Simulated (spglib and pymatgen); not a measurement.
## Mn5Ge3 in P6₃/mcm

```cif
data_Ge6Mn10
_chemical_formula_sum 'Mn10 Ge6'
_space_group_name_H-M_alt 'P63/mcm'
_space_group_IT_number 193
_space_group_name_Hall '-P 6c 2'
_cell_length_a 7.19969
_cell_length_b 7.19969
_cell_length_c 4.99794
_cell_angle_alpha 90.000
_cell_angle_beta 90.000
_cell_angle_gamma 120.000
loop_
_atom_site_label
_atom_site_type_symbol
_atom_site_symmetry_multiplicity
_atom_site_Wyckoff_symbol
_atom_site_fract_x
_atom_site_fract_y
_atom_site_fract_z
_atom_site_occupancy
Mn1 Mn 6 g 0.24142 0.24142 0.75000 1
Mn2 Mn 4 d 0.33333 0.66667 0.00000 1
Ge1 Ge 6 g 0.39444 0.39444 0.25000 1
```

Problem. Describe the stacking of atomic layers parallel to (100) and the surface mesh of an ideal cut.

Solution. Surface mesh 4.998 Å × 7.200 Å, angle 90.0°, area 35.98 Å². The stacking repeats (up to a lateral shift) every 6.235 Å. Layers (atoms within 0.1 Å grouped), per mesh:

```tsv
layer	height (Å)	atoms	gap to next (Å)
1	0.00	Mn2	0.57
2	0.57	Mn2	0.38
3	0.95	Ge2	1.32
4	2.27	Ge2	0.38
5	2.65	Mn2	0.57
6	3.22	Mn2	1.51
7	4.73	Ge2 Mn2	1.51
```

Structure: Materials Project mp-617291, relaxed with DFT. Analysis: spglib and pymatgen, 0.01 Å.
